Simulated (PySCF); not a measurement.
Gas-phase reaction: 4 Si + 4 C2H5 → 3 H3SiCCH + ethylsilane

Energies from PySCF, thermal terms from the rigid-rotor harmonic-oscillator model, ideal gas at 1 bar. † marks an energy on the PBE0/def2-TZVP geometry and frequencies; other levels use their own. MP2 freezes the core. Open shells (unrestricted): Si (multiplicity 3), C2H5 (multiplicity 2); the rest are closed-shell singlets. Spin-orbit splitting is ignored; it lowers the true energy and changes the entropy of Si. MP2 isn't extrapolated to the basis-set limit.

```
level               ΔH°(298 K), kJ
------------------  --------------
BLYP/def2-TZVP†                ___
MP2/def2-SVP†                -1519
MP2/def2-TZVPP†                ___
PBE/def2-SVP                 -1501
PBE0/def2-SVP†                 ___
ωB97X-V/def2-TZVP†           -1636
```

Problem. Some entries are withheld; supply them.

Solution. 
- BLYP/def2-TZVP†, ΔH°(298 K), kJ: -1541
- MP2/def2-TZVPP†, ΔH°(298 K), kJ: -1658
- PBE0/def2-SVP†, ΔH°(298 K), kJ: -1432
